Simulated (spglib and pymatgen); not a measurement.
YSiRh in Pnma

Space group Pnma (No. 62); a = 6.894 Å, b = 4.232 Å, c = 7.404 Å, α = β = γ = 90.00°

```json
[
 {"atom": "Y", "site": "4c", "symmetry": ".m.", "x": "0.0005", "y": "0.7500", "z": "0.1900"},
 {"atom": "Si", "site": "4c", "symmetry": ".m.", "x": "0.2977", "y": "0.2500", "z": "0.1035"},
 {"atom": "Rh", "site": "4c", "symmetry": ".m.", "x": "0.1523", "y": "0.2500", "z": "0.4319"}
]
```

### Question
How many optical modes are there at Γ, of which symmetry, and which show in IR and Raman spectra?

### Answer
Point group mmm, 12 atoms in the primitive cell, 36 modes. Γ = 6Ag + 3B1g + 6B2g + 3B3g + 3Au + 6B1u + 3B2u + 6B3u. Acoustic: B1u + B2u + B3u. IR active: 5B1u + 2B2u + 5B3u. Raman active: 6Ag + 3B1g + 6B2g + 3B3g. Silent: 3Au. (Labels as in phonopy's character tables, standard setting.)

Structure: Materials Project mp-19728, relaxed with DFT. Analysis: spglib and pymatgen, 0.01 Å.
